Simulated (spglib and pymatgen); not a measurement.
# Gd₂(Ga₃Co)₃: one structure

Space group Cmcm (No. 63); a = 12.6150 Å, b = 7.3276 Å, c = 9.4128 Å, α = β = γ = 90.00°

| atom | site | symmetry | x | y | z |
|---|---|---|---|---|---|
| Gd | 8g | ..m | 0.1644 | 0.1671 | 0.2500 |
| Ga | 8g | ..m | 0.3942 | 0.0583 | 0.2500 |
| Ga | 4c | m2m | 0.0000 | 0.1238 | 0.7500 |
| Ga | 8f | m.. | 0.0000 | 0.3357 | 0.0564 |
| Ga | 16h | 1 | 0.3342 | 0.3315 | 0.0698 |
| Co | 4a | 2/m.. | 0.0000 | 0.0000 | 0.0000 |
| Co | 8e | 2.. | 0.3292 | 0.0000 | 0.0000 |

Task: Which reflections appear in the electron diffraction pattern down [101]?

Result: one of each Friedel pair, out to 0.68 1/Å (kinematic intensities, thin crystal, no double diffraction; above 0.5 % of the strongest):

| hkl | g (1/Å) | d (Å) | I (%) |
|---|---|---|---|
| 2 0 -2 | 0.265 | 3.772 | 0.7 |
| 020 | 0.273 | 3.664 | 0.7 |
| 2 2 -2 | 0.380 | 2.628 | 3.3 |
| 2 -2 -2 | 0.380 | 2.628 | 3.3 |
| 3 1 -3 | 0.420 | 2.379 | 100 |
| 3 -1 -3 | 0.420 | 2.379 | 100 |
| 1 3 -1 | 0.430 | 2.324 | 5.7 |
| 1 -3 -1 | 0.430 | 2.324 | 5.7 |
| 4 0 -4 | 0.530 | 1.886 | 3.5 |
| 040 | 0.546 | 1.832 | 6.1 |
| 5 1 -5 | 0.677 | 1.478 | 1.8 |
| 5 -1 -5 | 0.677 | 1.478 | 1.8 |

The structure is the DFT-relaxed one (GGA, GGA+U or r2SCAN) of Materials Project entry mp-866782. By spglib and pymatgen, symprec 0.01 Å.
